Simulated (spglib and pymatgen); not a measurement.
Simulated powder pattern, Cu Kα1, λ = 1.54056 Å (kinematic, ideal powder, no thermal factors, no anomalous dispersion; the 14 strongest lines at most, above 1 %, up to 2θ = 90°):

| 2θ (°) | I/Imax (%) |
|---|---|
| 20.96 | 15 |
| 29.81 | 28 |
| 36.72 | 100 |
| 42.66 | 56 |
| 47.99 | 8.5 |
| 52.91 | 11 |
| 61.91 | 34 |
| 66.13 | 4.3 |
| 70.21 | 4.5 |
| 74.19 | 34 |
| 78.10 | 11 |
| 81.95 | 2.0 |
| 85.76 | 5.4 |

Q: To which candidate does the pattern belong?
(A) Ti3InC, Pm-3m (No. 221), a = b = c = 4.2356 Å, α = β = γ = 90.00°
(B) Ti3In3Rh2, P-62m (No. 189), a = b = 7.2815 Å, c = 3.0742 Å, α = β = 90.00°, γ = 120.00°
(C) Ti3InN, Pm-3m (No. 221), a = b = c = 4.1879 Å, α = β = γ = 90.00°
(D) Ti2InN, P6₃/mmc (No. 194), a = b = 3.0744 Å, c = 14.0244 Å, α = β = 90.00°, γ = 120.00°

A: A, Ti3InC, Pm-3m (No. 221), a = b = c = 4.2356 Å, α = β = γ = 90.00°

Other candidates: Ti3In3Rh2, DFT-relaxed, Materials Project mp-11073; Ti2InN, DFT-relaxed, Materials Project mp-1025517; Ti3InN, DFT-relaxed, Materials Project mp-21233.

Structure: Materials Project mp-20325, relaxed with DFT. (spglib and pymatgen; tolerance 0.01 Å.)
